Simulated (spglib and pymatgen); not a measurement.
## Pr(PdO2)2: a form to analyse

An unreduced description of a crystal follows.

```cif
data_O8Pd4Pr2
_chemical_formula_sum 'O8 Pd4 Pr2'
_space_group_name_H-M_alt 'P 1'
_space_group_IT_number 1
_cell_length_a 6.60148
_cell_length_b 15.90003
_cell_length_c 11.80961
_cell_angle_alpha 158.204
_cell_angle_beta 26.560
_cell_angle_gamma 138.376
loop_
_space_group_symop_operation_xyz
  'x, y, z'
loop_
_atom_site_label
_atom_site_type_symbol
_atom_site_fract_x
_atom_site_fract_y
_atom_site_fract_z
_atom_site_occupancy
O1 O 0.86954 0.26537 0.43812 1
O2 O 0.71197 0.71908 0.29779 1
O3 O 0.86165 0.56940 0.64811 1
O4 O 0.35552 0.96747 0.24828 1
O5 O 0.21986 0.91505 0.58780 1
O6 O 0.70584 0.61715 0.39796 1
O7 O 0.86341 0.16344 0.53829 1
O8 O 0.71373 0.31312 0.18797 1
Pd1 Pd 0.28769 0.94126 0.41804 1
Pd2 Pd 0.28769 0.94126 0.91804 1
Pd3 Pd 0.28769 0.44126 0.41804 1
Pd4 Pd 0.78769 0.94126 0.41804 1
Pr1 Pr 0.41269 0.31626 0.54304 1
Pr2 Pr 0.16269 0.56626 0.29304 1
```

**Question.** What is the symmetry of this crystal? Give space group, standard cell and sites.

**Answer.** Tetragonal, point group 4/m, Pearson symbol tI28; the primitive cell holds 14 atoms. Sites, in one of the equivalent choices of origin:

Space group I4₁/a, origin choice 1 (No. 88); a = b = 5.903 Å, c = 10.228 Å, α = β = γ = 90.00°

```csv
atom,site,symmetry,x,y,z
Pr,4b,-4..,0.0000,0.0000,0.5000
Pd,8c,-1,0.0000,0.2500,0.1250
O,16f,1,0.2970,0.1489,0.0502
```

Coordinates from mp-15050 of the Materials Project (computed, not measured). By spglib and pymatgen, symprec 0.01 Å.
